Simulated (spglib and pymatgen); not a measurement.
Eu$_{2}$PBr structure problem

Consider the following.

```yaml
crystal:
  lattice:
    - [2.16629, 1.25071, 7.20554]
    - [-2.16629, 1.25071, 7.20554]
    - [0.00000, -2.50142, 7.20554]
  atoms:
    - { symbol: Eu, position: [0.23782, 0.23782, 0.23782] }
    - { symbol: Eu, position: [0.76218, 0.76218, 0.76218] }
    - { symbol: P, position: [0.50000, 0.50000, 0.50000] }
    - { symbol: Br, position: [0.00000, 0.00000, 0.00000] }
```

**Question.** Reduce this cell to its standard setting and name the space group.

**Answer.** Trigonal, point group -3m, Pearson symbol hR4; the primitive cell holds 4 atoms. Sites, in one of the equivalent choices of origin:

Space group R-3m, hexagonal axes (No. 166); a = b = 4.333 Å, c = 21.617 Å, α = β = 90.00°, γ = 120.00°

```csv
atom,site,symmetry,x,y,z
Eu,6c,3m,0.0000,0.0000,0.2378
P,3b,-3m,0.0000,0.0000,0.5000
Br,3a,-3m,0.0000,0.0000,0.0000
```

Coordinates from mp-613052 of the Materials Project (computed, not measured). Analysis: spglib and pymatgen, 0.01 Å.
